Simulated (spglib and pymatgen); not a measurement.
# MnFeBiO$_{5}$: one structure

Space group Pbam (No. 55); a = 7.629 Å, b = 8.738 Å, c = 5.864 Å, α = β = γ = 90.00°

```json
[
 {"atom": "Mn", "site": "4f", "symmetry": "..2", "x": "0.0000", "y": "0.5000", "z": "0.2528"},
 {"atom": "Fe", "site": "4h", "symmetry": "..m", "x": "0.3860", "y": "0.3530", "z": "0.5000"},
 {"atom": "Bi", "site": "4g", "symmetry": "..m", "x": "0.1467", "y": "0.1622", "z": "0.0000"},
 {"atom": "O", "site": "4g", "symmetry": "..m", "x": "0.1547", "y": "0.4428", "z": "0.0000"},
 {"atom": "O", "site": "4e", "symmetry": "..2", "x": "0.0000", "y": "0.0000", "z": "0.2810"},
 {"atom": "O", "site": "4h", "symmetry": "..m", "x": "0.1446", "y": "0.4231", "z": "0.5000"},
 {"atom": "O", "site": "8i", "symmetry": "1", "x": "0.3849", "y": "0.1986", "z": "0.2520"}
]
```

### Question
Compute the powder pattern for Mo Kα radiation (λ = 0.71073 Å).

### Answer
Simulated powder pattern, Mo Kα, λ = 0.71073 Å (kinematic, ideal powder, no thermal factors, no anomalous dispersion; the 30 strongest lines at most, above 1 %, up to 2θ = 45°):

```json
[
 {"2θ (°)": "6.95", "d (Å)": "5.864", "I/Imax (%)": "48", "hkl": "(001)"},
 {"2θ (°)": "10.76", "d (Å)": "3.791", "I/Imax (%)": "19", "hkl": "(120)"},
 {"2θ (°)": "11.64", "d (Å)": "3.503", "I/Imax (%)": "9.3", "hkl": "(021)"},
 {"2θ (°)": "11.67", "d (Å)": "3.496", "I/Imax (%)": "16", "hkl": "(210)"},
 {"2θ (°)": "12.82", "d (Å)": "3.184", "I/Imax (%)": "87", "hkl": "(121)"},
 {"2θ (°)": "13.59", "d (Å)": "3.003", "I/Imax (%)": "100", "hkl": "(211)"},
 {"2θ (°)": "13.92", "d (Å)": "2.932", "I/Imax (%)": "19", "hkl": "(002)"},
 {"2θ (°)": "15.01", "d (Å)": "2.721", "I/Imax (%)": "31", "hkl": "(130)"},
 {"2θ (°)": "15.64", "d (Å)": "2.612", "I/Imax (%)": "23", "hkl": "(112)"},
 {"2θ (°)": "16.56", "d (Å)": "2.468", "I/Imax (%)": "10", "hkl": "(131)"},
 {"2θ (°)": "16.74", "d (Å)": "2.442", "I/Imax (%)": "10", "hkl": "(310)"},
 {"2θ (°)": "16.79", "d (Å)": "2.434", "I/Imax (%)": "11", "hkl": "(022)"},
 {"2θ (°)": "17.59", "d (Å)": "2.325", "I/Imax (%)": "9.9", "hkl": "(202)"},
 {"2θ (°)": "18.20", "d (Å)": "2.246", "I/Imax (%)": "29", "hkl": "(212)"},
 {"2θ (°)": "19.48", "d (Å)": "2.100", "I/Imax (%)": "11", "hkl": "(140)"},
 {"2θ (°)": "19.89", "d (Å)": "2.058", "I/Imax (%)": "11", "hkl": "(321)"},
 {"2θ (°)": "20.53", "d (Å)": "1.994", "I/Imax (%)": "17", "hkl": "(132)"},
 {"2θ (°)": "20.71", "d (Å)": "1.977", "I/Imax (%)": "17", "hkl": "(141)"},
 {"2θ (°)": "21.38", "d (Å)": "1.916", "I/Imax (%)": "11", "hkl": "(330)"},
 {"2θ (°)": "22.51", "d (Å)": "1.821", "I/Imax (%)": "16", "hkl": "(331)"},
 {"2θ (°)": "23.41", "d (Å)": "1.752", "I/Imax (%)": "16", "hkl": "(042)"},
 {"2θ (°)": "23.61", "d (Å)": "1.737", "I/Imax (%)": "18", "hkl": "(123)"},
 {"2θ (°)": "24.05", "d (Å)": "1.706", "I/Imax (%)": "22", "hkl": "(213)"},
 {"2θ (°)": "25.61", "d (Å)": "1.604", "I/Imax (%)": "32", "hkl": "(332)"},
 {"2θ (°)": "25.68", "d (Å)": "1.599", "I/Imax (%)": "17", "hkl": "(402)"},
 {"2θ (°)": "26.80", "d (Å)": "1.533", "I/Imax (%)": "20", "hkl": "(251)"},
 {"2θ (°)": "28.06", "d (Å)": "1.466", "I/Imax (%)": "11", "hkl": "(004)"},
 {"2θ (°)": "29.43", "d (Å)": "1.399", "I/Imax (%)": "13", "hkl": "(521)+(351)"},
 {"2θ (°)": "33.51", "d (Å)": "1.233", "I/Imax (%)": "10", "hkl": "(253)"},
 {"2θ (°)": "35.69", "d (Å)": "1.160", "I/Imax (%)": "8.3", "hkl": "(523)+(244)"}
]
```

Structure: Materials Project mp-1221879, relaxed with DFT. Analysis: spglib and pymatgen, 0.01 Å.
